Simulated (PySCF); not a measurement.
Gas-phase reaction: PH3 + 3 O ⇌ HPO2 + H2O

Method: PySCF energies (xtb for GFN2) plus ideal-gas RRHO corrections (1 bar). † marks an energy on the PBE0/def2-TZVP geometry and frequencies; other levels use their own. CCSD(T) freezes the core. 6-31G* has spherical d functions here. Open shells (unrestricted): O (multiplicity 3, electronic degeneracy 9); the rest are closed-shell singlets. GFN2 has no spin-polarisation term. Spin-orbit splitting is ignored; it lowers the true energy and changes the entropy of O. B3LYP is the form with VWN-RPA correlation. HPO2: computed as isolated molecules; such fragments, hydroxides, amides, oligomers or adducts are transient or little studied in the gas. CCSD(T) isn't extrapolated to the basis-set limit; its ΔH°(298 K) is -1228.4 kJ in def2-SVP and -1380.0 kJ in def2-TZVPP. The harmonic model lacks anharmonicity and excited electronic states, which grow with temperature; levels with a mode under 35 cm⁻¹ are left out. Internal rotation in HPO2 is treated as a harmonic vibration of one conformer, which makes the entropy rough.

ΔH° and ΔS° at 298 K: B3LYP/6-31G* -1303 kJ, -244 J/K; B3LYP/def2-TZVP† -1399 kJ, -245 J/K; CCSD(T)/def2-TZVPP† -1380 kJ, -245 J/K; GFN2-xTB -2475 kJ, -244 J/K.

With the heat capacities included, give log10 K (1 bar) at 600, 1400, 1600, 1800, 2000 K from B3LYP/6-31G*, B3LYP/def2-TZVP†, CCSD(T)/def2-TZVPP†, GFN2-xTB.


| T (K) | B3LYP/6-31G* | B3LYP/def2-TZVP† | CCSD(T)/def2-TZVPP† | GFN2-xTB |
|---|---|---|---|---|
| 600 | 100.6 | 108.9 | 107.2 | 202.6 |
| 1400 | 35.3 | 38.8 | 38.1 | 79.1 |
| 1600 | 29.2 | 32.2 | 31.6 | 67.5 |
| 1800 | 24.4 | 27.1 | 26.5 | 58.5 |
| 2000 | 20.5 | 23.0 | 22.5 | 51.2 |
